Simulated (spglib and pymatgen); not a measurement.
# Rb2HgF4: one structure

An unreduced description of a crystal follows.

```yaml
crystal:
  lattice:
    - [1.26477, -2.51224, 3.61866]
    - [17.57727, -7.51190, -8.45617]
    - [-4.38112, 2.06470, 5.86708]
  atoms:
    - { symbol: F, position: [0.56790, 0.48807, 0.56130] }
    - { symbol: F, position: [0.24022, 0.81575, 0.88898] }
    - { symbol: F, position: [0.40406, 0.15191, 0.22514] }
    - { symbol: F, position: [0.90406, 0.65191, 0.72514] }
    - { symbol: Hg, position: [0.40406, 0.65191, 0.72514] }
    - { symbol: Rb, position: [0.76320, 0.29277, 0.36600] }
    - { symbol: Rb, position: [0.04492, 0.01105, 0.08428] }
```

Find the space group, the conventional cell and the occupied Wyckoff positions.

Tetragonal, point group 4/mmm, Pearson symbol tI14; the primitive cell holds 7 atoms. Sites, in one of the equivalent choices of origin:

Space group I4/mmm (No. 139); a = b = 4.583 Å, c = 13.766 Å, α = β = γ = 90.00°

| atom | site | symmetry | x | y | z |
|---|---|---|---|---|---|
| Rb | 4e | 4mm | 0.0000 | 0.0000 | 0.3591 |
| Hg | 2a | 4/mmm | 0.0000 | 0.0000 | 0.0000 |
| F | 4e | 4mm | 0.0000 | 0.0000 | 0.1638 |
| F | 4c | mmm. | 0.0000 | 0.5000 | 0.0000 |

Coordinates from mp-8962 of the Materials Project (computed, not measured). Analysis: spglib and pymatgen, 0.01 Å.
